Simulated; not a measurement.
A run for the program: R-RI-MP2/cc-pVQZ on C2H6BBr (SMILES CCBBr), a point of a torsion scan. Files ending in .json are basis or fitting sets from the Basis Set Exchange. The run froze 17 orbitals, filled d shells among them.

Input for the program:
```yaml
crystal:
  periodic: [false, false, false]
  atoms:
    - {symbol: C, position_ang: [-0.64109952, 0.85757001, 0.02241313]}
    - {symbol: C, position_ang: [-0.54686783, -0.65522319, -0.19105702]}
    - {symbol: B, position_ang: [-0.96557533, -1.57380222, 1.01622501]}
    - {symbol: Br, position_ang: [-1.54985066, -0.86217407, 2.63335130]}
    - {symbol: H, position_ang: [-0.00224476, 1.17111076, 0.84608234]}
    - {symbol: H, position_ang: [-1.66244863, 1.15071042, 0.25864422]}
    - {symbol: H, position_ang: [-0.33109831, 1.39407908, -0.87203049]}
    - {symbol: H, position_ang: [0.47886932, -0.91043336, -0.48482151]}
    - {symbol: H, position_ang: [-1.15094763, -0.93012522, -1.06464502]}
    - {symbol: H, position_ang: [-0.91728218, -2.74235942, 0.92167376]}
basis:
  gaussian:
    orbitals: cc-pVQZ
    fitting: {mean_field: def2-universal-JKFIT, correlation: cc-pVQZ-RIFIT.json}
magnetization: {spin_polarized: false}
correlation: {method: mp2, electrons: outside_noble_gas}
scf: {lower_state_search: off}
```

Q: Give the final energy of this run.

A: -2677.1161 hartree.

Q: How many basis functions does it have, and what does it roughly cost on one machine?

A: 413 functions; roughly 7 core-seconds.
